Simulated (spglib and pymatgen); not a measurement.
## LuAl3: one structure

LuAl3: cubic, a = 4.1685 Å, b = 4.1685 Å, c = 4.1685 Å, α = 90.00°, β = 90.00°, γ = 90.00°.

Q: Compute d for (331) and (-1 2 2) and their interplanar angle.

A: d(331) = 0.956 Å, d(-1 2 2) = 1.390 Å, angle between normals 67.5°; both lie in the zone [4 -7 9].

Q: Compute d for (-2 1 2) and (311) and their interplanar angle.

A: d(-2 1 2) = 1.390 Å, d(311) = 1.257 Å, angle between normals 107.5°; both lie in the zone [-1 8 -5].

Q: Give the spacings of the planes (120) and (123) and the angle between them.

A: d(120) = 1.864 Å, d(123) = 1.114 Å, angle between normals 53.3°; both lie in the zone [2 -1 0].

Structure: Materials Project mp-2805, relaxed with DFT. Analysis: spglib and pymatgen, 0.01 Å.
